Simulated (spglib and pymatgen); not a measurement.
This cell was written in a non-standard basis with a shifted origin.

```yaml
crystal:
  lattice:
    - [0.00000, 3.95567, 3.95567]
    - [0.00000, 3.95567, 0.00000]
    - [-3.95567, 0.00000, 3.95567]
  atoms:
    - { symbol: Al, position: [0.72447, 0.66276, 0.31404] }
    - { symbol: Al, position: [0.72447, 0.66276, 0.81404] }
    - { symbol: Al, position: [0.22447, 0.66276, 0.81404] }
    - { symbol: Ti, position: [0.22447, 0.66276, 0.31404] }
```

Question: Reduce this cell to its standard setting and name the space group.

Answer: Cubic, point group m-3m, Pearson symbol cP4, Cu3Au type structure; the primitive cell holds 4 atoms. Sites, in one of the equivalent choices of origin:

Space group Pm-3m (No. 221); a = 3.9557 Å, b = 3.9557 Å, c = 3.9557 Å, α = 90.00°, β = 90.00°, γ = 90.00°

```tsv
atom	site	symmetry	x	y	z
Ti	1a	m-3m	0.0000	0.0000	0.0000
Al	3c	4/mm.m	0.0000	0.5000	0.5000
```

The structure is the DFT-relaxed one (GGA, GGA+U or r2SCAN) of Materials Project entry mp-998981. Worked out with spglib and pymatgen to 0.01 Å.
